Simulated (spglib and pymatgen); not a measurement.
Simulated powder pattern, Cu Kα, λ = 1.54184 Å (kinematic, ideal powder, no thermal factors, no anomalous dispersion; the 14 strongest lines at most, above 1 %, up to 2θ = 90°):

```json
[
 {"2θ (°)": "21.54", "I/Imax (%)": "9.0"},
 {"2θ (°)": "30.29", "I/Imax (%)": "100"},
 {"2θ (°)": "30.64", "I/Imax (%)": "55"},
 {"2θ (°)": "42.84", "I/Imax (%)": "17"},
 {"2θ (°)": "43.89", "I/Imax (%)": "29"},
 {"2θ (°)": "53.58", "I/Imax (%)": "23"},
 {"2θ (°)": "54.25", "I/Imax (%)": "44"},
 {"2θ (°)": "63.00", "I/Imax (%)": "18"},
 {"2θ (°)": "70.73", "I/Imax (%)": "9.2"},
 {"2θ (°)": "72.44", "I/Imax (%)": "11"},
 {"2θ (°)": "79.94", "I/Imax (%)": "8.4"},
 {"2θ (°)": "87.09", "I/Imax (%)": "12"},
 {"2θ (°)": "87.99", "I/Imax (%)": "13"},
 {"2θ (°)": "88.53", "I/Imax (%)": "10"}
]
```

Problem. Pick the candidate that matches the pattern.
A. Sr2GdRuO6, I4/m (No. 87), a = b = 5.8349 Å, c = 8.4444 Å, α = β = γ = 90.00°
B. Sr4FeRuO8, Cmmm (No. 65), a = 5.5980 Å, b = 12.6791 Å, c = 5.5975 Å, α = β = γ = 90.00°
C. Sr2GdRuO6, C2/m (No. 12), a = 9.9726 Å, b = 5.7891 Å, c = 5.8734 Å, α = γ = 90.00°, β = 124.87°
D. Sr2MnRuO6, I4/m (No. 87), a = b = 5.4878 Å, c = 8.3930 Å, α = β = γ = 90.00°

Solution. A, Sr2GdRuO6, I4/m (No. 87), a = b = 5.8349 Å, c = 8.4444 Å, α = β = γ = 90.00°

Other candidates: Sr2MnRuO6, DFT-relaxed, Materials Project mp-1218769; Sr4FeRuO8, DFT-relaxed, Materials Project mp-1218399; Sr2GdRuO6, DFT-relaxed, Materials Project mp-1080787.

Structure: Materials Project mp-1079192, relaxed with DFT. Worked out with spglib and pymatgen to 0.01 Å.
